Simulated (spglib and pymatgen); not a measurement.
CaMn3V4O12 in Im-3

```cif
data_Ca2Mn6O24V8
_chemical_formula_sum 'Ca2 Mn6 V8 O24'
_space_group_name_H-M_alt 'Im-3'
_space_group_IT_number 204
_space_group_name_Hall '-I 2 2 3'
_cell_length_a 7.53366
_cell_length_b 7.53366
_cell_length_c 7.53366
_cell_angle_alpha 90.000
_cell_angle_beta 90.000
_cell_angle_gamma 90.000
loop_
_atom_site_label
_atom_site_type_symbol
_atom_site_symmetry_multiplicity
_atom_site_Wyckoff_symbol
_atom_site_fract_x
_atom_site_fract_y
_atom_site_fract_z
_atom_site_occupancy
Ca1 Ca 2 a 0.00000 0.00000 0.00000 1
Mn1 Mn 6 b 0.00000 0.00000 0.50000 1
V1 V 8 c 0.25000 0.25000 0.25000 1
O1 O 24 g 0.00000 0.19048 0.30060 1
```

Q: State what symmetry allows for the dielectric, piezoelectric and elastic tensors.

A: 
| Quantity | Result |
|---|---|
| Point group | m-3 |
| Centre of inversion | yes |
| Chiral (Sohncke) group | no |
| Spontaneous polarisation | forbidden |
| Dielectric tensor | 1 independent; non-zero ε11, ε22, ε33 |
| Piezoelectric tensor | all zero |
| Elastic tensor | 3 independent; non-zero C11, C12, C13, C22, C23, C33, C44, C55, C66 |

(Cartesian frame: a along x, b in the xy plane; Voigt indices.)

Coordinates from mp-1106307 of the Materials Project (computed, not measured). Analysis: spglib and pymatgen, 0.01 Å.
